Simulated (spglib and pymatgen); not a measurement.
**LaTiO3 in Pnma**

```cif
data_La4O12Ti4
_chemical_formula_sum 'La4 Ti4 O12'
_space_group_name_H-M_alt 'Pnma'
_space_group_IT_number 62
_space_group_name_Hall '-P 2ac 2n'
_cell_length_a 5.67330
_cell_length_b 7.93829
_cell_length_c 5.56856
_cell_angle_alpha 90.000
_cell_angle_beta 90.000
_cell_angle_gamma 90.000
loop_
_atom_site_label
_atom_site_type_symbol
_atom_site_symmetry_multiplicity
_atom_site_Wyckoff_symbol
_atom_site_fract_x
_atom_site_fract_y
_atom_site_fract_z
_atom_site_occupancy
La1 La 4 c 0.04737 0.25000 0.99244 1
Ti1 Ti 4 b 0.00000 0.00000 0.50000 1
O1 O 8 d 0.21078 0.53684 0.20852 1
O2 O 4 c 0.48673 0.25000 0.06856 1
```

Task: How many optical modes are there at Γ, of which symmetry, and which show in IR and Raman spectra?

Result: Point group mmm, 20 atoms in the primitive cell, 60 modes. Γ = 7Ag + 5B1g + 7B2g + 5B3g + 8Au + 10B1u + 8B2u + 10B3u. Acoustic: B1u + B2u + B3u. IR active: 9B1u + 7B2u + 9B3u. Raman active: 7Ag + 5B1g + 7B2g + 5B3g. Silent: 8Au. (Labels as in phonopy's character tables, standard setting.)

Coordinates from mp-22013 of the Materials Project (computed, not measured). (spglib and pymatgen; tolerance 0.01 Å.)
